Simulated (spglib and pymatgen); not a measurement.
Space group P-62m (No. 189); a = 7.5110 Å, b = 7.5110 Å, c = 4.1867 Å, α = 90.00°, β = 90.00°, γ = 120.00°

| atom | site | symmetry | x | y | z |
|---|---|---|---|---|---|
| Ce | 3g | m2m | 0.4191 | 0.4191 | 0.5000 |
| In | 3f | m2m | 0.0000 | 0.2429 | 0.0000 |
| Cu | 2c | -6.. | 0.3333 | 0.6667 | 0.0000 |
| Cu | 1b | -62m | 0.0000 | 0.0000 | 0.5000 |

The cell is strained by -2 % along [110]; perpendicular directions and fractional coordinates are kept.

**Question.** Which space group has the crystal after this change?

**Answer.** Orthorhombic, point group mm2 (order 4, from 12), Pearson symbol oS18. (No energy is implied.) Sites in one of the equivalent settings:

Space group Amm2 (No. 38); a = 4.1867 Å, b = 13.0094 Å, c = 7.3608 Å, α = β = γ = 90.00°

| atom | site | symmetry | x | y | z |
|---|---|---|---|---|---|
| Ce | 4e | m.. | 0.5000 | 0.2096 | 0.2096 |
| Ce | 2b | mm2 | 0.5000 | 0.5000 | 0.0809 |
| In | 2a | mm2 | 0.0000 | 0.0000 | 0.2429 |
| In | 4d | m.. | 0.0000 | 0.3786 | 0.3786 |
| Cu | 4d | m.. | 0.0000 | 0.3333 | 0.0000 |
| Cu | 2b | mm2 | 0.5000 | 0.5000 | 0.5000 |

The structure is the DFT-relaxed one (GGA, GGA+U or r2SCAN) of Materials Project entry mp-20665. Worked out with spglib and pymatgen to 0.01 Å.
